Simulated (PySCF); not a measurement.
Gas-phase reaction: GeF2 + 3 ClF = GeCl3 + 5 F

Energies from PySCF (xtb for GFN2), thermal terms from the rigid-rotor harmonic-oscillator model, ideal gas at 1 bar. † marks an energy on the PBE0/def2-TZVP geometry and frequencies; other levels use their own. 6-31G* has spherical d functions here. Open shells (unrestricted): GeCl3 (multiplicity 2), F (multiplicity 2, electronic degeneracy 6); the rest are closed-shell singlets. GFN2 has no spin-polarisation term. Spin-orbit splitting is ignored; it lowers the true energy and changes the entropy of F. B3LYP is the form with VWN-RPA correlation. Ge: all electrons, no relativistic terms. GeCl3: computed as isolated molecules; such fragments, hydroxides, amides, oligomers or adducts are transient or little studied in the gas. The harmonic model lacks anharmonicity and excited electronic states, which grow with temperature; levels with a mode under 35 cm⁻¹ are left out.

| level | ΔE electronic, kJ | ΔH°(298 K), kJ | ΔS°(298 K), J/K | ΔG°(1400 K), kJ |
|---|---|---|---|---|
| B3LYP/6-31G* | 829 | 825 | 216 | 494 |
| B3LYP/def2-TZVP† | 851 | 846 | 215 | 516 |
| BLYP/def2-TZVP† | 961 | 956 | 215 | 627 |
| GFN2-xTB | 1008 | 1007 | 215 | 681 |
| HF/6-31G* | 80 | 73 | 214 | -257 |
| HF/def2-TZVP† | 106 | 102 | 215 | -228 |
| M06-2X/def2-TZVP† | 816 | 811 | 215 | 482 |
| PBE/def2-SVP | 929 | 925 | 215 | 596 |
| PBE0/def2-QZVP† | 807 | 802 | 215 | 473 |
| ωB97M-V/def2-TZVP† | 851 | 846 | 215 | 517 |
| ωB97X-V/def2-TZVP† | 839 | 834 | 215 | 505 |
ΔH° is lowest at HF/6-31G* and highest at GFN2-xTB. No reference value is set beside these.
